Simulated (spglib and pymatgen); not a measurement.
# PNO: a form to analyse

```
PNO
1.0
    3.27800    -3.28612     0.00000
    3.27800     3.28612     0.00000
   -3.02855     0.00000     3.48887
P N O
2 2 2
Direct
  0.98969   0.26959   0.99983
  0.26959   0.98969   0.49983
  0.61746   0.25714   0.75037
  0.25714   0.61746   0.25037
  0.99923   0.11691   0.24980
  0.11691   0.99923   0.74980
```

Give the reciprocal lattice vectors (with 2π) and the volume of the Brillouin zone.

rows in 1/Å:
```
 0.9584  -0.9560   0.8319
 0.9584   0.9560   0.8319
 0.0000   0.0000   1.8009
```

Zone volume 3.300 Å⁻³.

How many irreducible k-points remain of a Γ-centred 12×12×14 mesh, with time reversal?

554 of 2016.

The structure is the DFT-relaxed one (GGA, GGA+U or r2SCAN) of Materials Project entry mp-36066. (spglib and pymatgen; tolerance 0.01 Å.)
